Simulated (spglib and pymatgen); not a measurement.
Space group R3m, hexagonal axes (No. 160); a = 5.655 Å, b = 5.655 Å, c = 28.008 Å, α = 90.00°, β = 90.00°, γ = 120.00°

| atom | site | symmetry | x | y | z |
|---|---|---|---|---|---|
| La | 3a | 3m | 0.0000 | 0.0000 | 0.3746 |
| La | 3a | 3m | 0.0000 | 0.0000 | 0.9994 |
| La | 3a | 3m | 0.0000 | 0.0000 | 0.5006 |
| Sc | 3a | 3m | 0.0000 | 0.0000 | 0.8749 |
| Al | 9b | .m | 0.1671 | 0.3342 | 0.2689 |
| Al | 9b | .m | 0.3356 | 0.1678 | 0.1064 |
| Al | 3a | 3m | 0.0000 | 0.0000 | 0.1879 |
| Al | 3a | 3m | 0.0000 | 0.0000 | 0.6870 |

Question: What layers does a cut along (110) meet, and what is the surface unit cell?

Answer: Surface mesh 9.795 Å × 9.890 Å, angle 109.3°, area 91.44 Å². The stacking repeats (up to a lateral shift) every 2.828 Å. Layers (atoms within 0.1 Å grouped), per mesh:

| layer | height (Å) | atoms | gap to next (Å) |
|---|---|---|---|
| 1 | 0.01 | Al4 | 1.41 |
| 2 | 1.42 | Al4 La3 Sc | 1.41 |

Coordinates from mp-1223059 of the Materials Project (computed, not measured). (spglib and pymatgen; tolerance 0.01 Å.)
